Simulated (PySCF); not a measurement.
AlF, charge +1, multiplicity 2. Atoms are numbered in the order given.

```xyz
2

Al     0.0000     0.0000    -0.6580
F      0.0000     0.0000     0.9505
```
Charge +1, spin multiplicity 2.

Geometry: B3LYP-D3(BJ)/def2-TZVPD. The multiplicity is an assumed one; other spin states were not compared.

Method: PySCF with CAM-B3LYP/def2-TZVPD.

Gas-phase values at a fixed geometry.

Computed frontier levels, dipole moment and polarisability:
```yaml
"α spin, highest occupied and lowest empty level": -17.13 and -7.44 eV
"β spin, highest occupied and lowest empty level": -20.20 and -11.20 eV
dipole_moment_about_the_centre_of_nuclear_charge: 5.39 D
mean_static_polarisability: 20.5 bohr³ (3.03 Å³)
polarisability_principal_values: 19.8, 20.8, 20.8 bohr³
"⟨S²⟩": 0.751 (pure state 0.75)
```
